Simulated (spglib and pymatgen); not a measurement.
```cif
data_Cr6O18V6
_chemical_formula_sum 'V6 Cr6 O18'
_space_group_name_H-M_alt 'R3c :H'
_space_group_IT_number 161
_space_group_name_Hall 'R 3 -2"c'
_cell_length_a 5.02997
_cell_length_b 5.02997
_cell_length_c 13.65001
_cell_angle_alpha 90.000
_cell_angle_beta 90.000
_cell_angle_gamma 120.000
loop_
_atom_site_label
_atom_site_type_symbol
_atom_site_symmetry_multiplicity
_atom_site_Wyckoff_symbol
_atom_site_fract_x
_atom_site_fract_y
_atom_site_fract_z
_atom_site_occupancy
V1 V 6 a 0.00000 0.00000 0.14873 1
Cr1 Cr 6 a 0.00000 0.00000 0.34991 1
O1 O 18 b 0.36396 0.02694 0.08378 1
```

**Question.** Do the factor-group analysis of the Γ-point phonons.

**Answer.** Point group 3m, 10 atoms in the primitive cell, 30 modes. Γ = 5A1 + 5A2 + 10E. Acoustic: A1 + E. IR active: 4A1 + 9E. Raman active: 4A1 + 9E. Silent: 5A2. (Labels as in phonopy's character tables, standard setting.)

Structure: Materials Project mp-1216392, relaxed with DFT. Analysis: spglib and pymatgen, 0.01 Å.
